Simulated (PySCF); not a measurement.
C6H11N2, SMILES CC(C)(C)N=CC=[N] (connectivity only; charge and spin as stated), charge -1, multiplicity 1.

Coordinates come from a B3LYP-D3(BJ)/def2-SVPD optimisation. The multiplicity is an assumed one; other spin states were not compared. The isomer is the one that the SMILES or the coordinates give; other isomers of the formula were not compared. Other conformers were not sampled.

The numbers are results of PBE/def2-SVPD run with PySCF, not measurements.

Symmetry labels are those of the subgroup Cs that the program uses (full group Cs).

Computed valence orbital energies around the gap with their symmetry:
| orbital | symmetry | energy (eV) |
|---|---|---|
| HOMO−7 | A' | -5.02 |
| HOMO−6 | A" | -5.01 |
| HOMO−5 | A' | -4.42 |
| HOMO−4 | A" | -3.63 |
| HOMO−3 | A' | -1.90 |
| HOMO−2 | A" | -1.52 |
| HOMO−1 | A' | -1.20 |
| HOMO | A' | 1.93 |
| LUMO | A" | 2.49 |
| LUMO+1 | A' | 2.78 |
| LUMO+2 | A' | 3.77 |
| LUMO+3 | A" | 3.78 |
